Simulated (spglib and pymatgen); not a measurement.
Consider the following.

```xyz
24
Lattice="9.0015 -2.7889 0.0000 9.0015 2.7889 0.0000 0.0000 0.0000 5.5629" Properties=species:S:1:pos:R:3 pbc="T T T"
Li     4.6776     0.0000     0.0000
Li    13.3255     0.0000     0.0000
Li    13.3255     0.0000     2.7814
Li     4.6776     0.0000     2.7814
Sr     9.0015    -1.3649     4.1722
Sr     9.0015     1.3649     1.3907
Ta    11.0935    -1.4152     1.3907
Ta     6.9096     1.4152     4.1722
Ta    11.0935     1.4152     4.1722
Ta     6.9096    -1.4152     1.3907
O      1.7389     0.0000     2.7814
O     16.2642     0.0000     2.7814
O     16.2642     0.0000     0.0000
O      1.7389     0.0000     0.0000
O      5.0549     1.5525     4.1722
O     12.9482    -1.5525     1.3907
O      5.0549    -1.5525     1.3907
O     12.9482     1.5525     4.1722
O      6.9222     0.0000     2.7814
O     11.0809     0.0000     2.7814
O     11.0809     0.0000     0.0000
O      6.9222     0.0000     0.0000
O      9.0015    -1.1709     1.3907
O      9.0015     1.1709     4.1722
```

Question: Find the space group, the conventional cell and the occupied Wyckoff positions.

Answer: Orthorhombic, point group mmm, Pearson symbol oS48; the primitive cell holds 24 atoms. Sites, in one of the equivalent choices of origin:

Space group Cmcm (No. 63); a = 18.003 Å, b = 5.578 Å, c = 5.563 Å, α = β = γ = 90.00°

| atom | site | symmetry | x | y | z |
|---|---|---|---|---|---|
| Li | 8e | 2.. | 0.2598 | 0.0000 | 0.0000 |
| Sr | 4c | m2m | 0.0000 | 0.2553 | 0.2500 |
| Ta | 8g | ..m | 0.3838 | 0.2537 | 0.2500 |
| O | 8e | 2.. | 0.0966 | 0.0000 | 0.0000 |
| O | 8g | ..m | 0.2808 | 0.2783 | 0.2500 |
| O | 8e | 2.. | 0.3845 | 0.0000 | 0.0000 |
| O | 4c | m2m | 0.0000 | 0.7099 | 0.2500 |

Structure: Materials Project mp-558054, relaxed with DFT. Worked out with spglib and pymatgen to 0.01 Å.
